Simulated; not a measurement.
Species: CF (charge +1, singlet). 
Structure (B3LYP-D3(BJ)/def2-TZVP minimum search):
```
C
F 1 1.1559
```
Charge +1, spin multiplicity 1.

Quantity: vertical ionisation energy (to the doublet state of charge +2; each state is the SCF solution reached for its spin), in eV. Conventions: valence correlation only, UHF/UKS for unpaired electrons, spin-orbit terms neglected. Non-relativistic. CBS(X,Y): correlation extrapolated as X^-3; Hartree-Fock from the larger set.

```
level              program  vertical ionisation energy (eV)
-----------------  -------  -------------------------------
SVWN5/def2-TZVPD   unnamed                            25.76
PBE/def2-TZVPD     unnamed                            25.60
r2SCAN/def2-TZVPD  unnamed                            25.55
B3LYP/def2-TZVPD   unnamed                            25.95
```

Task: Predict the CCSD(T)/CBS(aug-cc-pVTZ,aug-cc-pVQZ) result.

Result: 25.99 eV
